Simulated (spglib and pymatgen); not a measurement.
Space group Ibam (No. 72); a = 7.503 Å, b = 15.767 Å, c = 4.859 Å, α = β = γ = 90.00°

```tsv
atom	site	symmetry	x	y	z
Nb	8j	..m	0.3789	0.3590	0.0000
Cr	8g	.2.	0.0000	0.3087	0.2500
Cr	8j	..m	0.2578	0.0607	0.0000
Si	4a	222	0.0000	0.0000	0.2500
Si	8j	..m	0.0787	0.4348	0.0000
Si	8j	..m	0.2061	0.2126	0.0000
```

Problem. Which reflections appear in the electron diffraction pattern down [211]?

Solution. one of each Friedel pair, out to 0.77 1/Å (kinematic intensities, thin crystal, no double diffraction; above 0.5 % of the strongest):

```csv
hkl,g (1/Å),d (Å),I (%)
2 -3 -1,0.387,2.585,8.1
0 2 -2,0.431,2.322,11
2 -5 1,0.463,2.162,100
2 -2 -2,0.507,1.974,4.1
2 -6 2,0.621,1.611,2.3
2 -1 -3,0.676,1.480,5.0
4 -8 0,0.736,1.359,62
4 -6 -2,0.774,1.293,43
```

The structure is the DFT-relaxed one (GGA, GGA+U or r2SCAN) of Materials Project entry mp-29645. By spglib and pymatgen, symprec 0.01 Å.
